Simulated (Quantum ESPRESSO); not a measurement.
Worked example: self-consistent single point of CsBr (Pm-3m, 2 atoms in the cell) in Quantum ESPRESSO.

Method: LDA (PW92), PseudoDojo standard norm-conserving (LDA) pseudopotentials (plane waves; Quantum ESPRESSO 7.5).

```xyz
2
Lattice="4.3256 0.0000 0.0000 0.0000 4.3256 0.0000 0.0000 0.0000 4.3256" Properties=species:S:1:pos:R:3 pbc="T T T"
Cs     0.0000     0.0000     0.0000
Br     2.1628     2.1628     2.1628
```

Reference input (self-consistent single point, DFT, revPBE, plane waves, PseudoDojo standard norm-conserving (PBE) pseudopotentials): ecutwfc = 50 Ry; occupations = smearing; smearing = gaussian; degauss = 0.000734986 Ry; input_dft = revpbe; potentials = {Cs: Cs.upf, Br: Br.upf}; K_POINTS = automatic 6 6 6 0 0 0; conv_thr = 1e-08 Ry; mixing_beta = 0.4. This run's input differs from it in these lines:

```diff
@@ -16,3 +16,2 @@
    degauss = 0.000734986
-   input_dft = 'revpbe'
 /
```

Its files differ too (potentials: PseudoDojo standard norm-conserving (LDA)).

Output, abridged:

```
     Self-consistent Calculation

     iteration #  1     ecut=    50.00 Ry     beta= 0.40

     Threshold (ethr) on eigenvalues was too large:
     Diagonalizing with lowered threshold

     total energy              =     -78.69945034 Ry
     estimated scf accuracy    <       0.04771335 Ry

     iteration #  2     ecut=    50.00 Ry     beta= 0.40

     total energy              =     -78.70585911 Ry
     estimated scf accuracy    <       0.00339113 Ry

     iteration #  3     ecut=    50.00 Ry     beta= 0.40

     total energy              =     -78.70608405 Ry
     estimated scf accuracy    <       0.00075460 Ry

   [... 2 blocks of this kind left out ...]

     iteration #  6     ecut=    50.00 Ry     beta= 0.40

     total energy              =     -78.70618555 Ry
     estimated scf accuracy    <       0.00000026 Ry

     iteration #  7     ecut=    50.00 Ry     beta= 0.40
     End of self-consistent calculation

     the Fermi energy is     4.4449 ev

!    total energy              =     -78.70618570 Ry
     estimated scf accuracy    <          5.3E-09 Ry
     smearing contrib. (-TS)   =      -0.00000000 Ry
     internal energy E=F+TS    =     -78.70618570 Ry

     convergence has been achieved in   7 iterations

     Forces acting on atoms (cartesian axes, Ry/au):

     atom    1 type  1   force =     0.00000000    0.00000000    0.00000000
     atom    2 type  2   force =     0.00000000    0.00000000    0.00000000

     Total force =     0.000000     Total SCF correction =     0.000000

          total   stress  (Ry/bohr**3)                   (kbar)     P=      -19.95
  -0.00013559   0.00000000   0.00000000          -19.95        0.00        0.00
   0.00000000  -0.00013559   0.00000000            0.00      -19.95        0.00
   0.00000000   0.00000000  -0.00013559            0.00        0.00      -19.95

   JOB DONE.
```

The run converged in 7 iterations. Against the reference run the pressure goes from 1.73 to -1.99 GPa and the gap on the mesh goes from 4.652 to 4.028 eV.

The starting cell comes from a database of computed structures (which also holds hypothetical and non-ambient phases and stackings), without a prior relaxation at this level.
